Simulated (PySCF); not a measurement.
Gas-phase reaction: InBr + 2 BrCl = InBr3 + Cl2

Energies from PySCF (xtb for GFN2), thermal terms from the rigid-rotor harmonic-oscillator model, ideal gas at 1 bar. † marks an energy on the PBE0/def2-TZVP geometry and frequencies; other levels use their own. MP2 and CCSD(T) freeze the core. All species are closed-shell singlets. In: scalar-relativistic def2 core potential, no spin-orbit coupling. Br: all electrons, no relativistic terms. MP2 isn't extrapolated to the basis-set limit; its ΔH°(298 K) is -308.6 kJ in def2-SVP and -273.5 kJ in def2-TZVPP. CCSD(T) isn't extrapolated to the basis-set limit; its ΔH°(298 K) is -276.7 kJ in def2-SVP and -262.7 kJ in def2-TZVPP. The harmonic model lacks anharmonicity and excited electronic states, which grow with temperature; levels with a mode under 35 cm⁻¹ are left out. Soft modes under 120 cm⁻¹ make the harmonic entropy rough for InBr3.

| level | ΔE electronic, kJ | ΔH°(298 K), kJ | ΔS°(298 K), J/K | ΔG°(1800 K), kJ |
|---|---|---|---|---|
| BLYP/def2-TZVP† | -192 | -189 | -141 | 52 |
| CCSD(T)/def2-SVP† | -280 | -277 | -141 | -36 |
| CCSD(T)/def2-TZVPP† | -266 | -263 | -141 | -22 |
| GFN2-xTB | -141 | -138 | -134 | 90 |
| HF/def2-TZVP† | -282 | -279 | -141 | -38 |
| MP2/def2-SVP† | -311 | -309 | -141 | -68 |
| PBE/def2-SVP | -227 | -224 | -140 | 14 |
| PBE/def2-TZVP† | -226 | -223 | -141 | 17 |
| PBE0/def2-SVP† | -253 | -251 | -141 | -10 |
| PBE0/def2-TZVP | -254 | -252 | -141 | -11 |
ΔH° is lowest at MP2/def2-SVP† and highest at GFN2-xTB. No reference value is set beside these.
